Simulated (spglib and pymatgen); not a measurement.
Simulated powder pattern, Co Kα, λ = 1.79026 Å (kinematic, ideal powder, no thermal factors, no anomalous dispersion; the 14 strongest lines at most, above 1 %, up to 2θ = 90°):

```tsv
2θ (°)	I/Imax (%)
32.49	9.2
35.42	100
36.32	15
36.45	60
39.95	8.3
49.38	9.4
52.50	9.1
54.53	12
57.86	8.0
62.91	13
69.79	23
72.61	7.3
72.79	7.3
83.29	8.1
```

Task: Pick the candidate that matches the pattern.
(A) TlBr, Cmcm (No. 63), a = 4.4195 Å, b = 12.4445 Å, c = 4.9718 Å, α = β = γ = 90.00°
(B) Tl5Te3, I4/mcm (No. 140), a = b = 9.0515 Å, c = 12.8568 Å, α = β = γ = 90.00°
(C) TlCl, Pm-3m (No. 221), a = b = c = 3.8375 Å, α = β = γ = 90.00°
(D) TlI, Cmcm (No. 63), a = 4.6755 Å, b = 13.0882 Å, c = 5.2437 Å, α = β = γ = 90.00°

Result: B, Tl5Te3, I4/mcm (No. 140), a = b = 9.0515 Å, c = 12.8568 Å, α = β = γ = 90.00°

Other candidates: TlCl, DFT-relaxed, Materials Project mp-23167; TlBr, DFT-relaxed, Materials Project mp-568949; TlI, DFT-relaxed, Materials Project mp-22858.

Structure: Materials Project mp-174, relaxed with DFT. By spglib and pymatgen, symprec 0.01 Å.
